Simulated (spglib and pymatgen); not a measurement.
Space group P2₁2₁2₁ (No. 19); a = 5.9995 Å, b = 7.5268 Å, c = 9.0151 Å, α = β = γ = 90.00°

```
atom  site  symmetry       x       y       z
----  ----  --------  ------  ------  ------
Ca      4a         1  0.4748  0.3724  0.1733
Ni      4a         1  0.2567  0.2425  0.5036
H       4a         1  0.5118  0.0103  0.0185
As      4a         1  0.0167  0.1207  0.1795
O       4a         1  0.0100  0.4393  0.4400
O       4a         1  0.0869  0.2889  0.0592
O       4a         1  0.2324  0.6481  0.2265
O       4a         1  0.2468  0.1084  0.2950
O       4a         1  0.4986  0.3964  0.4270
```

Q: Generate every atomic position in the conventional cell.

A: 36 atoms, in fractional coordinates:

| atom | x | y | z |
|---|---|---|---|
| Ca | 0.0252 | 0.6276 | 0.6733 |
| Ca | 0.4748 | 0.3724 | 0.1733 |
| Ca | 0.5252 | 0.8724 | 0.3267 |
| Ca | 0.9748 | 0.1276 | 0.8267 |
| Ni | 0.2433 | 0.7575 | 0.0036 |
| Ni | 0.2567 | 0.2425 | 0.5036 |
| Ni | 0.7433 | 0.7425 | 0.9964 |
| Ni | 0.7567 | 0.2575 | 0.4964 |
| H | 0.0118 | 0.4897 | 0.9815 |
| H | 0.4882 | 0.5103 | 0.4815 |
| H | 0.5118 | 0.0103 | 0.0185 |
| H | 0.9882 | 0.9897 | 0.5185 |
| As | 0.0167 | 0.1207 | 0.1795 |
| As | 0.4833 | 0.8793 | 0.6795 |
| As | 0.5167 | 0.3793 | 0.8205 |
| As | 0.9833 | 0.6207 | 0.3205 |
| O | 0.0100 | 0.4393 | 0.4400 |
| O | 0.4900 | 0.5607 | 0.9400 |
| O | 0.5100 | 0.0607 | 0.5600 |
| O | 0.9900 | 0.9393 | 0.0600 |
| O | 0.0869 | 0.2889 | 0.0592 |
| O | 0.4131 | 0.7111 | 0.5592 |
| O | 0.5869 | 0.2111 | 0.9408 |
| O | 0.9131 | 0.7889 | 0.4408 |
| O | 0.2324 | 0.6481 | 0.2265 |
| O | 0.2676 | 0.3519 | 0.7265 |
| O | 0.7324 | 0.8519 | 0.7735 |
| O | 0.7676 | 0.1481 | 0.2735 |
| O | 0.2468 | 0.1084 | 0.2950 |
| O | 0.2532 | 0.8916 | 0.7950 |
| O | 0.7468 | 0.3916 | 0.7050 |
| O | 0.7532 | 0.6084 | 0.2050 |
| O | 0.0014 | 0.6036 | 0.9270 |
| O | 0.4986 | 0.3964 | 0.4270 |
| O | 0.5014 | 0.8964 | 0.0730 |
| O | 0.9986 | 0.1036 | 0.5730 |

Coordinates from mp-505457 of the Materials Project (computed, not measured). Analysis: spglib and pymatgen, 0.01 Å.
